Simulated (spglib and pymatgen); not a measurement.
```cif
data_Br16Ti4
_chemical_formula_sum 'Ti4 Br16'
_space_group_name_H-M_alt 'P21/c'
_space_group_IT_number 14
_space_group_name_Hall '-P 2ybc'
_cell_length_a 10.44417
_cell_length_b 7.00646
_cell_length_c 10.47114
_cell_angle_alpha 90.000
_cell_angle_beta 101.770
_cell_angle_gamma 90.000
loop_
_atom_site_label
_atom_site_type_symbol
_atom_site_symmetry_multiplicity
_atom_site_Wyckoff_symbol
_atom_site_fract_x
_atom_site_fract_y
_atom_site_fract_z
_atom_site_occupancy
Ti1 Ti 4 e 0.24940 0.42562 0.36698 1
Br1 Br 4 e 0.07048 0.42608 0.19353 1
Br2 Br 4 e 0.30989 0.11233 0.42359 1
Br3 Br 4 e 0.57837 0.08567 0.19593 1
Br4 Br 4 e 0.19221 0.91789 0.04293 1
```

### Question
Compute the powder pattern for neutron radiation (λ = 1.5401 Å).

### Answer
Simulated powder pattern, neutron, λ = 1.5401 Å (kinematic, ideal powder, no thermal factors, coherent scattering alone; the 30 strongest lines at most, above 1 %, up to 2θ = 90°):

```
2θ (°)  d (Å)  I/Imax (%)             hkl
------  -----  ----------  --------------
25.34   3.511          30        (-2 1 2)
27.00   3.299          62           (202)
28.74   3.102          89        (-1 1 3)
28.80   3.096          94        (-3 1 1)
28.82   3.094         100           (121)
37.32   2.407          18           (014)
37.41   2.401          31     (410)+(222)
44.62   2.028          17        (-4 0 4)
44.72   2.024          34        (-2 3 2)
48.76   1.866          20           (115)
48.84   1.863          24           (323)
48.86   1.862          22           (511)
52.86   1.730          16        (-2 0 6)
52.99   1.726          33           (034)
53.00   1.726          16        (-6 0 2)
53.05   1.724          33           (430)
53.96   1.697          27        (-3 2 5)
54.03   1.695          31        (-5 2 3)
54.11   1.693          25           (141)
55.66   1.649          18           (404)
68.38   1.370          14        (-7 2 1)
72.50   1.302          14        (-5 1 7)
72.58   1.301          17        (-7 1 5)
72.63   1.300          13        (-3 4 5)
72.69   1.299          15        (-5 4 3)
72.72   1.299          18  (-1 5 3)+(145)
72.75   1.298          19        (-3 5 1)
74.01   1.279          23     (236)+(344)
74.12   1.278          23           (632)
88.78   1.101          14           (262)
```

Structure: Materials Project mp-27634, relaxed with DFT. By spglib and pymatgen, symprec 0.01 Å.
